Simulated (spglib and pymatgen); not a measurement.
# Cr7(PO4)6 in P-1

```cif
data_Cr7O24P6
_chemical_formula_sum 'Cr7 P6 O24'
_space_group_name_H-M_alt 'P-1'
_space_group_IT_number 2
_space_group_name_Hall '-P 1'
_cell_length_a 6.36349
_cell_length_b 8.16204
_cell_length_c 9.46136
_cell_angle_alpha 106.872
_cell_angle_beta 108.526
_cell_angle_gamma 100.597
loop_
_atom_site_label
_atom_site_type_symbol
_atom_site_symmetry_multiplicity
_atom_site_Wyckoff_symbol
_atom_site_fract_x
_atom_site_fract_y
_atom_site_fract_z
_atom_site_occupancy
Cr1 Cr 2 i 0.28320 0.32240 0.79590 1
Cr2 Cr 2 i 0.61900 0.03970 0.39030 1
Cr3 Cr 1 g 0.00000 0.50000 0.50000 1
Cr4 Cr 2 i 0.04800 0.21390 0.02620 1
P1 P 2 i 0.09560 0.09720 0.33430 1
P2 P 2 i 0.22650 0.64710 0.26370 1
P3 P 2 i 0.60440 0.25830 0.13540 1
O1 O 2 i 0.72820 0.45400 0.26520 1
O2 O 2 i 0.74700 0.20830 0.03580 1
O3 O 2 i 0.55620 0.13050 0.21930 1
O4 O 2 i 0.22720 0.71000 0.43640 1
O5 O 2 i 0.12460 0.29130 0.41830 1
O6 O 2 i 0.07210 0.04830 0.15530 1
O7 O 2 i 0.20480 0.44910 0.20530 1
O8 O 2 i 0.31470 0.04210 0.41860 1
O9 O 2 i 0.45470 0.75860 0.26340 1
O10 O 2 i 0.11720 0.02810 0.66070 1
O11 O 2 i 0.36480 0.24930 0.01140 1
O12 O 2 i 0.01110 0.68260 0.15070 1
```

### Question
Do the factor-group analysis of the Γ-point phonons.

### Answer
Point group -1, 37 atoms in the primitive cell, 111 modes. Γ = 54Ag + 57Au. Acoustic: 3Au. IR active: 54Au. Raman active: 54Ag. Silent: none. (Labels as in phonopy's character tables, standard setting.)

### Question
Which tensor components does the point group allow?

### Answer
* **Point group**: -1
* **Centre of inversion**: yes
* **Chiral (Sohncke) group**: no
* **Spontaneous polarisation**: forbidden
* **Dielectric tensor**: 6 independent; non-zero ε11, ε22, ε33, ε23, ε13, ε12
* **Piezoelectric tensor**: all zero
* **Elastic tensor**: 21 independent; non-zero C11, C12, C13, C14, C15, C16, C22, C23, C24, C25, C26, C33, C34, C35, C36, C44, C45, C46, C55, C56, C66

(Cartesian frame: a along x, b in the xy plane; Voigt indices.)

Coordinates from mp-16894 of the Materials Project (computed, not measured). By spglib and pymatgen, symprec 0.01 Å.
